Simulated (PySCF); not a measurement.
Gas-phase reaction: 2 ZnF₂ + 2 C₂H₆ + C₂H₂ (acetylene) → 2 ZnCH₃ + 4 CH₂F

Energies from PySCF, thermal terms from the rigid-rotor harmonic-oscillator model, ideal gas at 1 bar. † marks an energy on the PBE0/def2-TZVP geometry and frequencies. Open shells (unrestricted): ZnCH₃ (multiplicity 2), CH₂F (multiplicity 2); the rest are closed-shell singlets. B3LYP is the form with VWN-RPA correlation. Zn: all electrons, no relativistic terms. ZnCH₃, CH₂F: computed as isolated molecules; such fragments, hydroxides, amides, oligomers or adducts are transient or little studied in the gas.

PBE/def2-TZVP† gives ΔH°(298 K) = 1125 kJ.

What do ωB97M-V/def2-TZVP†, B3LYP/def2-TZVP†, HF/def2-TZVP† give?

ωB97M-V/def2-TZVP†: 1202 kJ; B3LYP/def2-TZVP†: 1133 kJ; HF/def2-TZVP†: 931 kJ. For scale, ΔH°(298 K) is 1125 kJ at this level, 1202 kJ at ωB97M-V/def2-TZVP†, and runs from 931 to 1271 kJ over the 19 levels computed.
